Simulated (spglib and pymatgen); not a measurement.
A powder of TcIr₃ is hexagonal.

Simulated powder pattern, Cu Kα, λ = 1.54184 Å (kinematic, ideal powder, no thermal factors, no anomalous dispersion; the 18 strongest lines at most, above 1 %, up to 2θ = 90°):

```
2θ (°)  I/Imax (%)
------  ----------
18.69          2.5
27.76          5.7
32.67          2.6
37.90           24
41.36           25
43.39          100
53.67          1.4
55.35          2.0
57.34           15
68.45           18
76.83           19
81.00          2.8
83.23           21
84.61           15
89.87          3.1
```

### Question
What lattice and cell parameters give these lines?

### Answer
Centring P, a = 5.4825 Å, b = 5.4825 Å, c = 4.3659 Å, α = 90.00°, β = 90.00°, γ = 120.00°. Lines: 18.69° (1 0 -1 0), 27.76° (1 0 -1 1), 32.67° (1 1 -2 0), 37.90° (2 0 -2 0), 41.36° (0002), 43.39° (2 0 -2 1), 53.67° (1 1 -2 2), 55.35° (2 1 -3 1), 57.34° (2 0 -2 2), 68.45° (2 2 -4 0), 76.83° (2 0 -2 3), 81.00° (4 0 -4 0), 83.23° (2 2 -4 2), 84.61° (4 0 -4 1), 89.87° (0004). The structure behind the pattern has space group P6₃/mmc (No. 194); the lines alone need not fix it.

The structure is the DFT-relaxed one (GGA, GGA+U or r2SCAN) of Materials Project entry mp-867345. Analysis: spglib and pymatgen, 0.01 Å.
